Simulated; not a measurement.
Caution, from a PySCF single point (PBE0-D3(BJ)/def2-TZVP) at this geometry: the restricted solution is unstable towards spin-unrestricted or complex orbitals, so a lower solution exists and this singlet may not be the ground state. This singlet is an excited state, 0.14 eV above the relaxed triplet at the level composite: frozen-core CCSD(T) with HF/cc-pVQZ and the correlation energy extrapolated as X^-3 from cc-pVTZ and cc-pVQZ, plus CCSDT(Q) minus CCSD(T) in cc-pVDZ // PBE0-D3(BJ)/def2-TZVP (unnamed code).

A geometry relaxed with PBE0-D3(BJ)/def2-TZVP run with the unnamed code, charge 0, multiplicity 1:

```xyz
6

H     -1.1813     0.8209    -0.1943
H     -0.5784    -0.8028    -0.7816
C      0.9284     0.5295     0.1841
H     -0.3896    -0.2918     0.9306
C     -0.3884     0.0726    -0.1482
H      1.6093    -0.3283     0.0094
```

Task: Write the SMILES of this molecule.

Result: `[CH]C`
